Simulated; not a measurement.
# Computed paths: O vacancy in amorphous Al32O48 (a melt-quenched model of 80 atoms), neutral cell

Defect migration in amorphous Al32O48 (a melt-quenched model of 80 atoms): O vacancy, neutral cell. Calculation: PBE, PAW (plane waves to 420 eV).

Cell of 80 host sites held at the glass model's own volume; the Γ point alone; Fermi-Dirac width 0.01 eV, spin-restricted; finite-size errors left in. Static, classical nuclei. This is one neighbourhood of one small, fast-quenched model. The charge state is imposed; whether it is stable for some Fermi level was not computed. Forms of the defect that were not tried may lie lower. The order of the sites in energy changes with the mesh.

Barriers: single points on a 2×2×2 k-point mesh shifted by half a step at the bands' geometries (they differ from the bands' own by up to 0.59 eV, and are uncertain by about as much).

```csv
Route,Start site over the lowest site run (eV),Hop (Å),Forward barrier (eV),Backward barrier (eV),Neighbours at the start,Neighbours at the saddle,Saddle order,"Forward, on the band's own sampling (eV)"
a nearby O atom hops onto the vacant site,0.97,1.91,1.79,0.99,"Al at 1.77, Al at 1.84, Al at 1.91 Å","Al at 1.70, Al at 1.71 Å",not checked,1.21
a nearby O atom hops onto the vacant site,0.97,2.91,3.29,2.94,"Al at 1.78, Al at 1.79, Al at 1.87 Å","Al at 1.81, Al at 1.90 Å",not checked,2.87
```

Paths come from nudged elastic bands with a climbing image. Of the routes that converged and passed our checks, the lowest saddle point lies 2.77 eV above the lowest of the sites run (a nearby O atom hops onto the vacant site); other sites, such as split forms, and other routes may lie lower.  A further band (a nearby O atom hops onto the vacant site, 2.24 Å) gave 1.57 eV forward on its own sampling, 2.50 eV above the lowest site run, but an end relaxed into another structure, so it is not taken as a result. A further band (a nearby O atom hops onto the vacant site, 2.66 Å) gave 2.62 eV forward on its own sampling, 3.55 eV above the lowest site run, but an end relaxed into another structure, so it is not taken as a result.

The whole set of runs took around 1.6 core-hours (rough).
